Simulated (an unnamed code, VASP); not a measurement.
# Ta2NOF (Ta2NOF MXene, 1 layer): VASP beside the unnamed code, part 2 of 2

Wanted: the spread between two codes on one cell, functional and k mesh. Of the first pair: The structure shown is the start of the unnamed-code relaxation below; VASP solves that cell, so the two are compared at the walk's first step.

VASP 6.6.1 and the unnamed code.

So far: The structure; the unnamed code: relaxation, PBE.

**3. VASP: single point, PBE, start cell, pair 1**

Level of this step: PBE; plane waves and PAW (F, Ta_pv, N, O) (VASP).

The same cell, functional, mesh and smearing now go to VASP, with its own data sets.

Lines of VASP's logs that name or quote its potential files are left out.

INCAR

```
SYSTEM = Ta2NOF
PREC = Accurate
ENCUT = 520
EDIFF = 1E-06
NELM = 120
ISMEAR = -1
SIGMA = 0.05
LREAL = .FALSE.
ALGO = Normal
GGA = PE
NBANDS = 26
LASPH = .TRUE.
LORBIT = 11
LWAVE = .FALSE.
LCHARG = .FALSE.
ISIF = 2
LDIPOL = .TRUE.
IDIPOL = 3
DIPOL = 0.5 0.5 0.497
LVHAR = .TRUE.
GGA_COMPAT = .FALSE.
NELMDL = -8
KPAR = 2
```

POSCAR

```
Ta2NOF
1.0
    3.1545800000      0.0000000000      0.0000000000
   -1.5772900000      2.7319460000      0.0000000000
    0.0000000000      0.0000000000     19.7509640000
F Ta N O
1 2 1 1
Direct
    0.3333334553      0.6666669107      0.3797283009
    0.6666667277      0.3333334553      0.4326577174
    0.3333334553      0.6666669107      0.5586984514
    0.0000000000      0.0000000000      0.4956780844
    0.6666667277      0.3333334553      0.6202716991
```

KPOINTS

```
Automatic mesh
0
Gamma
12 12 1
0 0 0
```

The projector-augmented-wave data sets are F, Ta_pv, N and O (PBE family, release 64).

Run with:

```sh
mpirun -np 2 vasp_std
```

Numbers of over 12 decimals in the logs are rounded to 6 here.

Log:

```text
[banner, memory and clock lines left out]
running    2 mpi-ranks, on    1 nodes
 distrk:  each k-point on    1 cores,    2 groups
 distr:  one band on    1 cores,    1 groups

 POSCAR found type information on POSCAR F TaN O
 POSCAR found :  4 types and       5 ions
 LDA part: xc-table for (Slater+PW92), standard interpolation
 POSCAR, INCAR and KPOINTS ok, starting setup
 FFT: planning ... GRIDC
 FFT: planning ... GRID_SOFT
 FFT: planning ... GRID
 WAVECAR not read
 entering main loop
       N       E                     dE             d eps       ncg     rms          rms(c)
DAV:   1     0.357650497193E+03    0.35765E+03   -0.21694E+04  1124   0.134E+03
DAV:   2    -0.206406627745E+02   -0.37829E+03   -0.37208E+03  1172   0.357E+02
DAV:   3    -0.522095698146E+02   -0.31569E+02   -0.31154E+02  1268   0.101E+02
DAV:   4    -0.529571886900E+02   -0.74762E+00   -0.74286E+00  1320   0.162E+01
DAV:   5    -0.529732544378E+02   -0.16066E-01   -0.16030E-01  1280   0.221E+00
DAV:   6    -0.529738019835E+02   -0.54755E-03   -0.54727E-03  1344   0.401E-01
DAV:   7    -0.529738213016E+02   -0.19318E-04   -0.19314E-04  1280   0.697E-02
DAV:   8    -0.529738222229E+02   -0.92125E-06   -0.92116E-06  1176   0.148E-02    0.312E+01
DAV:   9    -0.478696605697E+02    0.51042E+01   -0.71012E+01  1216   0.488E+01    0.151E+01
DAV:  10    -0.521460813804E+02   -0.42764E+01   -0.10274E+02  1452   0.373E+01    0.127E+01
DAV:  11    -0.461474648593E+02    0.59986E+01   -0.58925E+01  1452   0.323E+01    0.669E+00
DAV:  12    -0.459794037989E+02    0.16806E+00   -0.73670E+00  1292   0.110E+01    0.268E+00
DAV:  13    -0.458171592069E+02    0.16224E+00   -0.64740E-01  1334   0.474E+00    0.103E+00
DAV:  14    -0.458004780270E+02    0.16681E-01   -0.23930E-01  1292   0.273E+00    0.521E-01
[...]
DAV:  19    -0.457973926680E+02   -0.32959E-04   -0.44763E-05  1288   0.536E-02    0.101E-02
DAV:  20    -0.457974598505E+02   -0.67183E-04   -0.37638E-05  1206   0.292E-02    0.110E-02
DAV:  21    -0.457974887198E+02   -0.28869E-04   -0.22964E-05  1176   0.259E-02    0.592E-03
DAV:  22    -0.457975118910E+02   -0.23171E-04   -0.14577E-05  1094   0.204E-02    0.359E-03
DAV:  23    -0.457975164667E+02   -0.45757E-05   -0.30914E-06   960   0.114E-02    0.154E-03
DAV:  24    -0.457975188931E+02   -0.24264E-05   -0.45900E-07   742   0.360E-03    0.125E-03
DAV:  25    -0.457975204728E+02   -0.15797E-05   -0.73211E-07   762   0.386E-03    0.461E-04
DAV:  26    -0.457975212730E+02   -0.80026E-06   -0.18151E-07   768   0.140E-03
   1 F= -.45797521E+02 E0= -.45786428E+02  d E =-.221864E-01
```

Hardware: 2 MPI ranks of Intel Xeon 6975P-C (Granite Rapids), shared host.

Parts of OUTCAR (step 3):

```text
ion  position               nearest neighbor table
   1  0.333  0.667  0.380-   2 2.10   2 2.10   2 2.10
   2  0.667  0.333  0.433-   1 2.10   1 2.10   1 2.10   4 2.21   4 2.21   4 2.21   3 3.08   3 3.08
                             3 3.08
   3  0.333  0.667  0.559-   5 2.19   5 2.19   5 2.19   4 2.21   4 2.21   4 2.21   2 3.08   2 3.08
                             2 3.08
   4  0.000  0.000  0.496-   2 2.21   3 2.21   3 2.21   2 2.21   2 2.21   3 2.21
   5  0.667  0.333  0.620-   3 2.19   3 2.19   3 2.19

  LATTYP: Found a hexagonal cell.
 ALAT       =     3.1545800000
 C/A-ratio  =     6.2610439425

 Subroutine GETGRP returns: Found  6 space group operations
 (whereof  6 operations were pure point group operations)

The static configuration has the point symmetry C_3v.

 Found     19 irreducible k-points:

   k-points           NKPTS =     19   k-points in BZ     NKDIM =     19   number of bands    NBANDS=     26

   dimension x,y,z NGX =    24 NGY =   24 NGZ =  150
   dimension x,y,z NGXF=    48 NGYF=   48 NGZF=  300

   ENCUT  =  520.0 eV  38.22 Ry    6.18 a.u.   5.87  5.87 36.72*2*pi/ulx,y,z

   NELECT =      40.0000    total number of electrons

 k-points in reciprocal lattice and weights: Automatic mesh
   0.00000000  0.00000000  0.00000000       0.007
   0.08333333  0.00000000  0.00000000       0.042
   0.16666667  0.00000000  0.00000000       0.042
   0.25000000  0.00000000  0.00000000       0.042
   0.33333333  0.00000000  0.00000000       0.042
   0.41666667 -0.00000000  0.00000000       0.042
   0.50000000  0.00000000  0.00000000       0.021
   0.08333333  0.08333333  0.00000000       0.042
   0.16666667  0.08333333  0.00000000       0.083
[...]
0.33333333  0.25000000  0.00000000       0.083
   0.33333333  0.33333333  0.00000000       0.014

 dipolmoment           0.000000      0.000000      0.157931 electrons x Angstroem

 average (electrostatic) potential at core
       1 -84.6764       2 -44.8364       3 -45.1009       4 -71.3108       5 -76.6780

 E-fermi :  -0.1018

 k-point     1 :       0.0000    0.0000    0.0000
  band No.  band energies     occupation
    ...
     18      -4.3264      2.00000
     19      -1.5822      2.00000
     20      -1.5822      2.00000
     21      -1.2505      2.00000
     22      -0.2336      1.86629
     23       0.5881      0.00000
     24       0.5881      0.00000
     25       0.9208      0.00000
     26       1.7258      0.00000

 k-point     2 :       0.0833    0.0000    0.0000
  band No.  band energies     occupation
    ...
     18      -4.4090      2.00000
     19      -1.7317      2.00000
     20      -1.3782      2.00000
     21      -1.1217      2.00000
     22      -0.2005      1.75587
     23       0.6759      0.00000
     24       0.6989      0.00000
     25       1.0562      0.00000
     26       1.6567      0.00000

 k-point     3 :       0.1667    0.0000    0.0000
  band No.  band energies     occupation
    ...
     17      -4.6234      2.00000
     18      -4.3963      2.00000
     19      -2.1736      2.00000
     20      -0.8783      2.00000
     21      -0.8186      2.00000
     22       0.0071      0.20321
     23       0.7705      0.00000
     24       1.0244      0.00000
     25       1.2657      0.00000
     26       2.0417      0.00000

  Total        1.0359522      1.0359519     -5.0625669      0.0000000      0.0000000      0.0000000
  in kB        9.7509819      9.7509789    -47.6518102      0.0000000      0.0000000      0.0000000
  external PRESSURE =      -9.3832832 kB  Pullay stress =       0.0000000 kB

  energy-cutoff  :      520.00
  volume of cell :      170.22
      direct lattice vectors                 reciprocal lattice vectors
     3.154580000  0.000000000  0.000000000     0.316999410  0.183019723  0.000000000
    -1.577290000  2.731946000  0.000000000     0.000000000  0.366039446  0.000000000
     0.000000000  0.000000000 19.750964000     0.000000000  0.000000000  0.050630440

 POSITION                                       TOTAL-FORCE (eV/Angst)
 -----------------------------------------------------------------------------------
     -0.00000      1.82130      7.50000         0.000000      0.000000     -3.924505
      1.57729      0.91065      8.54541        -0.000000     -0.000000      6.635785
     -0.00000      1.82130     11.03483        -0.000000     -0.000000     -0.077458
      0.00000      0.00000      9.79012        -0.000000     -0.000000     -0.353380
      1.57729      0.91065     12.25096        -0.000000     -0.000000     -2.280442
 -----------------------------------------------------------------------------------
    total drift:                                0.000000     -0.001774     -0.000679

  FREE ENERGIE OF THE ION-ELECTRON SYSTEM (eV)
  ---------------------------------------------------
  free  energy   TOTEN  =       -45.7975212730 eV

  energy  without entropy=      -45.7753349198  energy(sigma->0) =      -45.78642810

 vacuum level on the upper side and lower side of the slab         5.567         2.250

 total charge
# of ion       s       p       d       tot
------------------------------------------
    1        1.745   4.404   0.000   6.149
    2        0.249   6.168   2.509   8.926
    3        0.269   6.203   2.234   8.706
    4        1.229   2.507   0.000   3.736
    5        1.572   3.372   0.000   4.944
--------------------------------------------------
tot          5.064  22.654   4.744  32.461

[... 3 further parts left out ...]
```

**4. Side by side**

Known differences besides the potentials themselves: the data sets hold 44 valence electrons in the unnamed code (on its default PAW (the set named soft_2) files) and 40 in VASP; the cutoff is 420 eV in the unnamed code and 520 eV in VASP. Total energies have different zeros and are not compared.

Forces (eV/Å; atoms numbered as in POSCAR):

```csv
atom,"unnamed code x, y, z","VASP x, y, z"
F1,"0.000, 0.000, -3.866","0.000, 0.000, -3.925"
Ta2,"0.000, 0.000, 6.607","0.000, 0.000, 6.636"
Ta3,"0.000, 0.000, -0.082","0.000, 0.000, -0.077"
N4,"0.000, 0.000, -0.337","0.000, 0.000, -0.353"
O5,"0.000, 0.000, -2.322","0.000, 0.000, -2.280"
```

The forces differ by 20 meV/Å r.m.s., which is 1.0 % of the r.m.s. force of 2.078 eV/Å (both taken over all components). Where the cell holds vacuum, a pressure given here is an average over it and none of the material.

**5. The unnamed code: relaxation, PBE**

This run makes the geometry at which the two programs are then compared.

The structure compared here is the end of the unnamed-code relaxation.

This is the run of step 2 again, met here at its other cell.

**6. VASP: single point, PBE, cell relaxed in part, pair 2**

The same cell, functional, mesh and smearing now go to VASP, with its own data sets.

Changes to INCAR since step 3:

```diff
@@ -2,3 +2,3 @@
 PREC = Accurate
-ENCUT = 520
+ENCUT = 600
 EDIFF = 1E-06
@@ -18,3 +18,3 @@
 IDIPOL = 3
-DIPOL = 0.5 0.5 0.497
+DIPOL = 0.5 0.5 0.498
 LVHAR = .TRUE.
```

POSCAR

```
Ta2NOF
1.0
    3.1652388978      0.0000000000      0.0000000000
   -1.5826194489      2.7411772945      0.0000000000
    0.0000000000      0.0000000000     19.7509642334
F Ta N O
1 2 1 1
Direct
    0.3333333333      0.6666666667      0.3729044558
    0.6666666667      0.3333333333      0.4449612847
    0.3333333333      0.6666666667      0.5591749761
    0.0000000000      0.0000000000      0.4977074324
    0.6666666667      0.3333333333      0.6122860633
```

KPOINTS is that of step 3.

Run with:

```sh
mpirun -np 2 vasp_std
```

Log:

```text
[... set-up lines as in an earlier step ...]
 entering main loop
       N       E                     dE             d eps       ncg     rms          rms(c)
DAV:   1     0.391136999683E+03    0.39114E+03   -0.23140E+04  1132   0.150E+03
DAV:   2    -0.199789810675E+02   -0.41112E+03   -0.40444E+03  1240   0.371E+02
DAV:   3    -0.528846268239E+02   -0.32906E+02   -0.32510E+02  1166   0.104E+02
DAV:   4    -0.538577211748E+02   -0.97309E+00   -0.96538E+00  1344   0.176E+01
[...]
DAV:  27    -0.471772838027E+02   -0.45696E-05   -0.22020E-07   814   0.254E-03    0.279E-04
DAV:  28    -0.471772862653E+02   -0.24626E-05   -0.17455E-07   832   0.179E-03    0.449E-04
DAV:  29    -0.471772867342E+02   -0.46893E-06   -0.31954E-08   734   0.122E-03
   1 F= -.47177287E+02 E0= -.47172244E+02  d E =-.100852E-01
```

OUTCAR, selected parts (step 6):

```text
  Total        0.2349996      0.2349996      0.0876530     -0.0000000      0.0000000      0.0000000
  in kB        2.1970795      2.1970795      0.8194930     -0.0000000      0.0000000      0.0000000
  external PRESSURE =       1.7378840 kB  Pullay stress =       0.0000000 kB

 POSITION                                       TOTAL-FORCE (eV/Angst)
 -----------------------------------------------------------------------------------
     -0.00000      1.82745      7.36522        -0.000000     -0.000000     -0.022357
      1.58262      0.91373      8.78841         0.000000      0.000000     -0.036027
     -0.00000      1.82745     11.04424         0.000000      0.000000      0.013733
      0.00000      0.00000      9.83020         0.000000     -0.000000     -0.002341
      1.58262      0.91373     12.09324         0.000000     -0.000000      0.046991
 -----------------------------------------------------------------------------------
    total drift:                                0.000000     -0.000000      0.000284

  FREE ENERGIE OF THE ION-ELECTRON SYSTEM (eV)
  ---------------------------------------------------
  free  energy   TOTEN  =       -47.1772867342 eV

  energy  without entropy=      -47.1672015710  energy(sigma->0) =      -47.17224415

[... 1 part as in an earlier step ...]

[... 2 further parts left out ...]
[key lines of the parts left out:]
E-fermi :  -0.6865
```

**7. Comparison**

What differs besides the data sets and the points named for the pairs above, as far as they apply: the data sets hold 44 valence electrons in the unnamed code (on its default PAW (the set named soft_2) files) and 40 in VASP; the cutoff is 420 eV in the unnamed code and 600 eV in VASP; the unnamed code's pressure holds a Pulay correction, VASP's none. Total energies have different zeros and are not compared.

Both answers:

```csv
quantity,unnamed code,VASP,difference
pressure (GPa),0.02,0.17,-0.15
"work function, lower of the two faces (eV)",3.98,4.03,-0.06
"work function, higher of the two faces (eV)",5.03,5.07,-0.04
```

The largest component of a force difference here is 45 meV/Å. Where the cell holds vacuum, a pressure given here is an average over it and none of the material.

**8. Results**

```json
{"r.m.s. force difference (single point, PBE, start cell, pair 1)": "0.98 % of the r.m.s. force", "r.m.s. force difference (single point, PBE, cell relaxed in part, pair 2)": "17 meV/Å"}
```

In words: The r.m.s. force difference is 17 meV/Å (single point, PBE, cell relaxed in part, pair 2), beyond the 12 meV/Å picked in this series as the mark of a large difference. The data sets hold unlike numbers of valence electrons (44 in the unnamed code and 40 in VASP), so part of the differences may come from the potentials. What causes the difference of the single point, PBE, cell relaxed in part, pair 2 pair stays open here. How closely two codes agree says nothing of how well the functional describes the real material.

[Lines on the potential files, build, host, timing and source positions are cut from VASP's logs without a mark.]

[Logs are printed without paths, hosts, clocks, repeated set-up lines and the standing remarks that a program may print on its own settings, such as how far it seeks lower states.]

[Hosts, paths, dates, database ids (printed as entryN), source tags and the programs' standing remarks are cut or masked in the printed files.]

[VASP runs that did not converge can be left out without a line of their own.]
